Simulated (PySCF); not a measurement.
Gas-phase reaction: B(CH₃)₃ + 2 BCl₃ → C₃H₆ (cyclic) + 3 BHCl₂

Energies from PySCF, thermal terms from the rigid-rotor harmonic-oscillator model, ideal gas at 1 bar. † marks an energy on the PBE0/def2-TZVP geometry and frequencies. MP2 and CCSD(T) freeze the core. All species are closed-shell singlets. MP2 isn't extrapolated to the basis-set limit. CCSD(T) isn't extrapolated to the basis-set limit.

M06-2X/def2-TZVP† gives ΔH°(298 K) = 212 kJ.

**Question.** What do MP2/def2-SVP†, PBE/def2-TZVP†, CCSD(T)/def2-SVP† give?

**Answer.** MP2/def2-SVP†: 227 kJ; PBE/def2-TZVP†: 223 kJ; CCSD(T)/def2-SVP†: 217 kJ. For scale, ΔH°(298 K) is 212 kJ at this level, 232 kJ at ωB97M-V/def2-TZVP†, and runs from 186 to 259 kJ over the 18 levels computed.
